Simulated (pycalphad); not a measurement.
All values are pycalphad results on the COST 507 light-alloy database (1999) (1 atm), not direct measurements. The database dates from 1999; later assessments differ in places, in temperatures and in the compounds included. Phase fractions are per mole of atoms. Kinetics are ignored, which matters at the lower temperatures.

### Question
Give the equilibrium state of Ti-4Mn (at.%) at 650 K.

### Answer
HCP_A3, fraction 0.922, with 0.09 Mn at.%; ALPHA_TIMN, fraction 0.078, with 50.0 Mn at.%.

### Question
Give the equilibrium state of Ti-4Mn (at.%) at 950 K.

### Answer
HCP_A3, fraction 0.637, with 0.46 Mn at.%; BCC_A2, fraction 0.363, with 10.2 Mn at.%.

Database names, with the compositions (at.%) that they take in these runs: ALPHA_TIMN: Ti 50 Mn 50. BCC_A2 is bcc; HCP_A3 is hcp.
